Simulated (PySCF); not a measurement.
Gas-phase reaction: SiF4 + 6 Cl = SiCl3F + 3 ClF

Computed with PySCF and rigid-rotor harmonic-oscillator thermochemistry at 1 bar. † marks an energy on the PBE0/def2-TZVP geometry and frequencies; other levels use their own. MP2 and CCSD(T) freeze the core. 6-31G* has spherical d functions here. Open shells (unrestricted): Cl (multiplicity 2); the rest are closed-shell singlets. Spin-orbit splitting is ignored; it lowers the true energy and changes the entropy of Cl. B3LYP is the form with VWN-RPA correlation. MP2 isn't extrapolated to the basis-set limit. CCSD(T) isn't extrapolated to the basis-set limit.

| level | ΔH°(298 K), kJ |
|---|---|
| B3LYP/6-31G* | [?] |
| CCSD(T)/def2-SVP† | -38 |
| HF/def2-TZVP† | [?] |
| MP2/def2-TZVPP† | -172 |
| PBE/def2-SVP | [?] |
| r2SCAN/def2-TZVP† | -218 |

Task: What belongs in the gaps?

Result: 
- B3LYP/6-31G*, ΔH°(298 K), kJ: -105
- HF/def2-TZVP†, ΔH°(298 K), kJ: 354
- PBE/def2-SVP, ΔH°(298 K), kJ: -306
